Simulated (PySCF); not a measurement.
C$_{2}$H$_{10}$AsNO$_{2}$Si, singlet, at a GFN2-xTB geometry; SA2-CASSCF(4,4)/STO-3G in PySCF.

Here is a job for PySCF.
```python
from pyscf import gto, scf, mcscf
import numpy

mol = gto.Mole()
mol.atom = '''
    C    -1.980160    1.203034   -0.663636
    N    -1.633441    0.166647    0.272162
    C    -2.791145   -0.521757    0.786526
    Si   -0.081841   -0.603081    0.237812
    O     0.104481   -1.846099   -0.805681
    O     0.093079   -1.319638    1.705476
    As    1.559039    0.836726   -0.489101
    H    -1.072848    1.701850   -1.011896
    H    -2.514246    0.803524   -1.535440
    H    -2.622396    1.945562   -0.180076
    H    -3.454094    0.186928    1.292322
    H    -3.360047   -1.010890   -0.014263
    H    -2.475051   -1.279259    1.498407
    H    -0.204633   -2.717204   -0.565601
    H     0.022364   -0.775236    2.484331
    H     1.282650    1.849717    0.594692
    H     2.577231    0.197895    0.407640
'''
mol.basis = 'sto-3g'
mol.charge = 0
mol.spin = 0
mol.verbose = 4
mol.build()

mf = scf.RHF(mol)
mf.kernel()
mc = mcscf.CASSCF(mf, 4, 4)
mc.fix_spin_(ss=0.0)
mc = mc.state_average_([0.5, 0.5])
mc.kernel()
```

Output, abridged:

```
PySCF version 2.14.0

[INPUT] verbose = 4
[INPUT] num. atoms = 17
[INPUT] num. electrons = 92
[INPUT] charge = 0
[INPUT] spin (= nelec alpha-beta = 2S) = 0
[INPUT] symmetry False subgroup None
[INPUT] Mole.unit = angstrom
[INPUT] Symbol           X                Y                Z      unit          X                Y                Z       unit  Magmom
[...]
nuclear repulsion = 681.306459598237
number of shells = 38
number of NR pGTOs = 186
number of NR cGTOs = 62
basis = sto-3g
ecp = {}

******** <class 'pyscf.scf.hf.RHF'> ********
method = RHF
initial guess = minao
damping factor = 0
level_shift factor = 0
DIIS = <class 'pyscf.scf.diis.CDIIS'>
diis_start_cycle = 1
diis_space = 8
diis_damp = 0
SCF conv_tol = 1e-09
SCF conv_tol_grad = None
SCF max_cycles = 50
direct_scf = True
direct_scf_tol = 1e-13
Set gradient conv threshold to 3.16228e-05
Initial guess from minao.
init E= -2774.99778743766
[...]
cycle= 1 E= -2776.81377492985  delta_E= -1.82  |g|= 0.707  |ddm|= 4.94
[...]
cycle= 2 E= -2777.01152686491  delta_E= -0.198  |g|= 0.133  |ddm|= 1.27
[...]
cycle= 3 E= -2777.01823932374  delta_E= -0.00671  |g|= 0.03  |ddm|= 0.229
[...]
cycle= 4 E= -2777.0187876939  delta_E= -0.000548  |g|= 0.00661  |ddm|= 0.0764
[...]
cycle= 5 E= -2777.01881320057  delta_E= -2.55e-05  |g|= 0.00149  |ddm|= 0.0171
[...]
cycle= 6 E= -2777.01881461954  delta_E= -1.42e-06  |g|= 0.000481  |ddm|= 0.00394
[...]
cycle= 7 E= -2777.01881477423  delta_E= -1.55e-07  |g|= 8e-05  |ddm|= 0.00144
[...]
cycle= 8 E= -2777.01881477947  delta_E= -5.24e-09  |g|= 2.06e-05  |ddm|= 0.000265
[...]
cycle= 9 E= -2777.01881477982  delta_E= -3.47e-10  |g|= 4.52e-06  |ddm|= 7.36e-05
[...]
Extra cycle  E= -2777.01881477983  delta_E= -1.73e-11  |g|= 1.89e-06  |ddm|= 1.05e-05
converged SCF energy = -2777.01881477983

******** <class 'pyscf.mcscf.addons.StateAverageCASSCF'> ********
CAS (2e+2e, 4o), ncore = 44, nvir = 14
max_cycle_macro = 50
max_cycle_micro = 4
conv_tol = 1e-07
conv_tol_grad = None
orbital rotation max_stepsize = 0.02
orbital rotation threshold for CI restart = 0.01
augmented hessian ah_max_cycle = 30
augmented hessian ah_conv_tol = 1e-12
augmented hessian ah_linear dependence = 1e-14
augmented hessian ah_level shift = 1e-08
augmented hessian ah_start_tol = 2.5
augmented hessian ah_start_cycle = 3
augmented hessian ah_grad_trust_region = 3
kf_trust_region = 3
kf_interval = 4
ci_response_space = 4
ci_grad_trust_region = 3
with_dep4 0
natorb = False
canonicalization = True
sorting_mo_energy = False
ao2mo_level = 2
internal_rotation = False
******** <class 'pyscf.mcscf.addons.StateAverageSpinPenaltyFCISolver'> ********
max. cycles = 50
conv_tol = 1e-08
davidson only = True
linear dependence = 1e-12
level shift = 0.001
max iter space = 12
nroots = 2
pspace_size = 400
spin = None
State-average over 2 states with weights [0.5, 0.5]
CASCI E = -2776.82334646853  S^2 = 0.0000000
Set conv_tol_grad to 0.000316228
macro iter   1 ( 21 JK    4 micro), CASSCF E = -2776.83005654700  dE = -6.71007847e-03  S^2 = 0.0000000
               |grad[o]|=0.0558  |ddm|=0.043  |maxRot[o]|=0.239
macro iter   2 ( 21 JK    4 micro), CASSCF E = -2776.83275467362  dE = -2.69812662e-03  S^2 = 0.0000000
               |grad[o]|=0.0126  |ddm|=0.0315  |maxRot[o]|=0.252
macro iter   3 ( 21 JK    4 micro), CASSCF E = -2776.83330079421  dE = -5.46120590e-04  S^2 = 0.0000000
               |grad[o]|=0.00931  |ddm|=0.0136  |maxRot[o]|=0.0571
macro iter   4 ( 21 JK    4 micro), CASSCF E = -2776.83354766389  dE = -2.46869680e-04  S^2 = 0.0000000
               |grad[o]|=0.00696  |ddm|=0.0135  |maxRot[o]|=0.044
macro iter   5 ( 21 JK    4 micro), CASSCF E = -2776.83367094985  dE = -1.23285968e-04  S^2 = 0.0000000
               |grad[o]|=0.00599  |ddm|=0.013  |maxRot[o]|=0.0299
macro iter   6 ( 21 JK    4 micro), CASSCF E = -2776.83373091125  dE = -5.99613918e-05  S^2 = 0.0000000
               |grad[o]|=0.00567  |ddm|=0.0121  |maxRot[o]|=0.0205
macro iter   7 ( 21 JK    4 micro), CASSCF E = -2776.83376458914  dE = -3.36778949e-05  S^2 = 0.0000000
               |grad[o]|=0.00552  |ddm|=0.0115  |maxRot[o]|=0.014
macro iter   8 ( 21 JK    4 micro), CASSCF E = -2776.83379264159  dE = -2.80524473e-05  S^2 = 0.0000000
               |grad[o]|=0.00545  |ddm|=0.0114  |maxRot[o]|=0.00933
macro iter   9 ( 21 JK    4 micro), CASSCF E = -2776.83381742142  dE = -2.47798325e-05  S^2 = 0.0000000
               |grad[o]|=0.00541  |ddm|=0.011  |maxRot[o]|=0.00658
macro iter  10 ( 21 JK    4 micro), CASSCF E = -2776.83384490347  dE = -2.74820532e-05  S^2 = 0.0000000
               |grad[o]|=0.00537  |ddm|=0.0112  |maxRot[o]|=0.00687
macro iter  11 ( 21 JK    4 micro), CASSCF E = -2776.83385726743  dE = -1.23639556e-05  S^2 = 0.0000000
               |grad[o]|=0.00535  |ddm|=0.0109  |maxRot[o]|=0.00627
macro iter  12 ( 21 JK    4 micro), CASSCF E = -2776.83387276451  dE = -1.54970840e-05  S^2 = 0.0000000
               |grad[o]|=0.00535  |ddm|=0.0111  |maxRot[o]|=0.0067
macro iter  13 ( 21 JK    4 micro), CASSCF E = -2776.83390267571  dE = -2.99111998e-05  S^2 = 0.0000000
               |grad[o]|=0.00535  |ddm|=0.0111  |maxRot[o]|=0.00565
macro iter  14 ( 21 JK    4 micro), CASSCF E = -2776.83391834019  dE = -1.56644787e-05  S^2 = 0.0000000
               |grad[o]|=0.00534  |ddm|=0.0111  |maxRot[o]|=0.0057
macro iter  15 ( 21 JK    4 micro), CASSCF E = -2776.83392798311  dE = -9.64292121e-06  S^2 = 0.0000000
               |grad[o]|=0.00533  |ddm|=0.0107  |maxRot[o]|=0.00484
macro iter  16 ( 21 JK    4 micro), CASSCF E = -2776.83393330265  dE = -5.31953583e-06  S^2 = 0.0000000
               |grad[o]|=0.00533  |ddm|=0.0108  |maxRot[o]|=0.00459
macro iter  17 ( 21 JK    4 micro), CASSCF E = -2776.83394366453  dE = -1.03618795e-05  S^2 = 0.0000000
               |grad[o]|=0.00533  |ddm|=0.011  |maxRot[o]|=0.00467
macro iter  18 ( 21 JK    4 micro), CASSCF E = -2776.83396137091  dE = -1.77063821e-05  S^2 = 0.0000000
               |grad[o]|=0.00533  |ddm|=0.0111  |maxRot[o]|=0.00438
macro iter  19 ( 21 JK    4 micro), CASSCF E = -2776.83396927299  dE = -7.90207650e-06  S^2 = 0.0000000
               |grad[o]|=0.00533  |ddm|=0.0103  |maxRot[o]|=0.00384
macro iter  20 ( 21 JK    4 micro), CASSCF E = -2776.83397926438  dE = -9.99139229e-06  S^2 = 0.0000000
               |grad[o]|=0.00533  |ddm|=0.0104  |maxRot[o]|=0.00359
macro iter  21 ( 21 JK    4 micro), CASSCF E = -2776.83398733301  dE = -8.06863454e-06  S^2 = 0.0000000
               |grad[o]|=0.00532  |ddm|=0.0102  |maxRot[o]|=0.0032
macro iter  22 ( 21 JK    4 micro), CASSCF E = -2776.83399457698  dE = -7.24396750e-06  S^2 = 0.0000000
               |grad[o]|=0.00533  |ddm|=0.0104  |maxRot[o]|=0.00303
macro iter  23 ( 21 JK    4 micro), CASSCF E = -2776.83400389921  dE = -9.32222792e-06  S^2 = 0.0000000
               |grad[o]|=0.00533  |ddm|=0.0103  |maxRot[o]|=0.00289
macro iter  24 ( 21 JK    4 micro), CASSCF E = -2776.83401042253  dE = -6.52332528e-06  S^2 = 0.0000000
               |grad[o]|=0.00532  |ddm|=0.0104  |maxRot[o]|=0.00258
macro iter  25 ( 21 JK    4 micro), CASSCF E = -2776.83401750243  dE = -7.07989693e-06  S^2 = 0.0000000
               |grad[o]|=0.00532  |ddm|=0.0103  |maxRot[o]|=0.00246
macro iter  26 ( 21 JK    4 micro), CASSCF E = -2776.83402330305  dE = -5.80061715e-06  S^2 = 0.0000000
               |grad[o]|=0.00532  |ddm|=0.0104  |maxRot[o]|=0.00211
macro iter  27 ( 21 JK    4 micro), CASSCF E = -2776.83402946326  dE = -6.16021407e-06  S^2 = 0.0000000
               |grad[o]|=0.00532  |ddm|=0.0104  |maxRot[o]|=0.00219
macro iter  28 ( 21 JK    4 micro), CASSCF E = -2776.83403629774  dE = -6.83447706e-06  S^2 = 0.0000000
               |grad[o]|=0.00532  |ddm|=0.0103  |maxRot[o]|=0.00201
macro iter  29 ( 21 JK    4 micro), CASSCF E = -2776.83404194633  dE = -5.64859238e-06  S^2 = 0.0000000
               |grad[o]|=0.00532  |ddm|=0.0104  |maxRot[o]|=0.00176
macro iter  30 ( 21 JK    4 micro), CASSCF E = -2776.83404799811  dE = -6.05177593e-06  S^2 = 0.0000000
               |grad[o]|=0.00532  |ddm|=0.0103  |maxRot[o]|=0.00173
macro iter  31 ( 21 JK    4 micro), CASSCF E = -2776.83405327187  dE = -5.27376415e-06  S^2 = 0.0000000
               |grad[o]|=0.00532  |ddm|=0.0104  |maxRot[o]|=0.00144
macro iter  32 ( 21 JK    4 micro), CASSCF E = -2776.83405880625  dE = -5.53437758e-06  S^2 = 0.0000000
               |grad[o]|=0.00532  |ddm|=0.0104  |maxRot[o]|=0.00147
macro iter  33 ( 21 JK    4 micro), CASSCF E = -2776.83406507579  dE = -6.26954034e-06  S^2 = 0.0000000
               |grad[o]|=0.00532  |ddm|=0.0104  |maxRot[o]|=0.0014
macro iter  34 ( 21 JK    4 micro), CASSCF E = -2776.83407015141  dE = -5.07561617e-06  S^2 = 0.0000000
               |grad[o]|=0.00532  |ddm|=0.0104  |maxRot[o]|=0.00118
macro iter  35 ( 21 JK    4 micro), CASSCF E = -2776.83407585523  dE = -5.70382872e-06  S^2 = 0.0000000
               |grad[o]|=0.00531  |ddm|=0.0104  |maxRot[o]|=0.00119
macro iter  36 ( 21 JK    4 micro), CASSCF E = -2776.83408071957  dE = -4.86433646e-06  S^2 = 0.0000000
               |grad[o]|=0.00531  |ddm|=0.0104  |maxRot[o]|=0.00107
macro iter  37 ( 21 JK    4 micro), CASSCF E = -2776.83408589427  dE = -5.17469516e-06  S^2 = 0.0000000
               |grad[o]|=0.00531  |ddm|=0.0104  |maxRot[o]|=0.00105
macro iter  38 ( 21 JK    4 micro), CASSCF E = -2776.83409048302  dE = -4.58875775e-06  S^2 = 0.0000000
               |grad[o]|=0.00531  |ddm|=0.0104  |maxRot[o]|=0.000969
macro iter  39 ( 21 JK    4 micro), CASSCF E = -2776.83409524003  dE = -4.75701017e-06  S^2 = 0.0000000
               |grad[o]|=0.00531  |ddm|=0.0104  |maxRot[o]|=0.000931
macro iter  40 ( 21 JK    4 micro), CASSCF E = -2776.83409969090  dE = -4.45086653e-06  S^2 = 0.0000000
               |grad[o]|=0.00531  |ddm|=0.0104  |maxRot[o]|=0.000886
macro iter  41 ( 21 JK    4 micro), CASSCF E = -2776.83410411352  dE = -4.42261717e-06  S^2 = 0.0000000
               |grad[o]|=0.0053  |ddm|=0.0104  |maxRot[o]|=0.000843
macro iter  42 ( 21 JK    4 micro), CASSCF E = -2776.83410837003  dE = -4.25650978e-06  S^2 = 0.0000000
               |grad[o]|=0.0053  |ddm|=0.0104  |maxRot[o]|=0.000807
macro iter  43 ( 21 JK    4 micro), CASSCF E = -2776.83411257118  dE = -4.20115339e-06  S^2 = 0.0000000
               |grad[o]|=0.0053  |ddm|=0.0104  |maxRot[o]|=0.000769
macro iter  44 ( 21 JK    4 micro), CASSCF E = -2776.83411664380  dE = -4.07262223e-06  S^2 = 0.0000000
               |grad[o]|=0.0053  |ddm|=0.0104  |maxRot[o]|=0.000737
macro iter  45 ( 21 JK    4 micro), CASSCF E = -2776.83412065485  dE = -4.01104626e-06  S^2 = 0.0000000
               |grad[o]|=0.0053  |ddm|=0.0104  |maxRot[o]|=0.000705
macro iter  46 ( 21 JK    4 micro), CASSCF E = -2776.83412457764  dE = -3.92279208e-06  S^2 = 0.0000000
               |grad[o]|=0.0053  |ddm|=0.0104  |maxRot[o]|=0.000675
macro iter  47 ( 21 JK    4 micro), CASSCF E = -2776.83412841190  dE = -3.83425549e-06  S^2 = 0.0000000
               |grad[o]|=0.00529  |ddm|=0.0104  |maxRot[o]|=0.000647
macro iter  48 ( 21 JK    4 micro), CASSCF E = -2776.83413214919  dE = -3.73728790e-06  S^2 = 0.0000000
               |grad[o]|=0.00529  |ddm|=0.0104  |maxRot[o]|=0.00062
macro iter  49 ( 21 JK    4 micro), CASSCF E = -2776.83413578921  dE = -3.64002472e-06  S^2 = 0.0000000
               |grad[o]|=0.00529  |ddm|=0.0104  |maxRot[o]|=0.000594
macro iter  50 ( 21 JK    4 micro), CASSCF E = -2776.83413932677  dE = -3.53756104e-06  S^2 = 0.0000000
               |grad[o]|=0.00529  |ddm|=0.0104  |maxRot[o]|=0.000569
1-step CASSCF not converged,  50 macro (1050 JK 200 micro) steps
CASSCF canonicalization
Density matrix diagonal elements [1.94390564 1.54163829 0.03266065 0.48179541]
CASSCF energy = -2776.83413932677
CASCI E = -2776.83413932677  E(CI) = -3.07508270206017  S^2 = 0.0000000
CASCI state-averaged energy = -2776.83413932677
CASCI energy for each state
  State 0 weight 0.5  E = -2777.02564281838 S^2 = 0.0000000
  State 1 weight 0.5  E = -2776.64263583516 S^2 = 0.0000000
```

The run did not converge; its last values are not results.
